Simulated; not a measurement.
# GdZn: electronic free energy of the static lattice less the lowest against volume, fitted and tested on a withheld row

The database entry behind the starting cell differs from later determinations by our own check (about 0.4 % long), so it need not match the best structure at ambient conditions.

System: GdZn, 1 Gd and 1 Zn in the cell, space group Pm-3m. From the study “GdZn: exchange against strain, a fit and a prediction”.

Method: PBEsol with U = 6 eV on Gd f; plane-wave spin-polarised DFT, collinear, default PAW files, exchange couplings from one run's states. Settings shared by all rows: cutoff 420 eV, 12×12×12 k-mesh, Fermi-Dirac occupations, smearing width 0.1 eV, search for lower states off, 12×12×12 mesh for the sums, bands up to c45, PAW set soft 2, starting moments 7.3 0 μB. The run is spin-polarised, with a total moment of 7.67 μB a cell. The program's warnings: filled band counts differ across k points and stability check not made.

Each row is one run; the cell is scaled evenly and the fractional positions agree within 0.0002.

Results; the value marked ? is withheld (times on 4 threads of Arm Neoverse V1, shared host):

| volume (Å³/atom) | electronic free energy of the static lattice less the lowest (meV/atom) | time |
| --- | --- | --- |
| 20.95 | 15.9 | 2.1 min |
| 22.287 | 0.0 | 2.2 min |
| 23.68 | 17.3 | 2.2 min |
| 25.129 | ? | 2.3 min |
| 26.636 | 127.2 | 2.6 min |

**Question.** What electronic free energy of the static lattice less the lowest should the row at volume = 25.129 Å³/atom hold? Fit a suitable law to the other rows.

**Law.** Energy against volume follows the Birch–Murnaghan form, which is a polynomial in the Eulerian strain: second order (which fixes B′ at 4), a parabola in t = (V/23.68)^(−2/3) − 1. In symbols, E = c0 + c1 t + c2 t², with electronic free energy of the static lattice less the lowest in meV/atom.

**Fit.** Least squares on 4 rows gives c0 = 17.125, c1 = -781.041 and c2 = 8999.31.

| volume (Å³/atom) | t | computed | fit | computed − fit |
| --- | --- | --- | --- | --- |
| 20.95 | 0.085088 | 15.9 | 15.82 | 0.08 |
| 22.287 | 0.041246 | 0.0 | 0.22 | -0.22 |
| 23.68 | 0 | 17.3 | 17.12 | 0.18 |
| 26.636 | -0.075426 | 127.2 | 127.23 | -0.03 |

The slope vanishes at t = 0.04339, so the minimum lies at V = 23.68 × (1 + t)^(−3/2) = 22.22 Å³/atom. There B = V d²E/dV² = (4/9)(1 + t)² (d²E/dt²) / V = 62.8 GPa.

**Prediction.** At volume = 25.129 Å³/atom, t = -0.038821, so the law predicts 61.01 meV/atom. The computed value is 61.4 meV/atom, 0.39 above the prediction. The row lies between fitted rows, so this is an interpolation.

[Hosts, paths, dates, database ids (printed as entryN), source tags and the programs' standing remarks are cut or masked in the printed files.]

[Where a cell is said to come from a database of computed structures, the database is the Materials Project.]
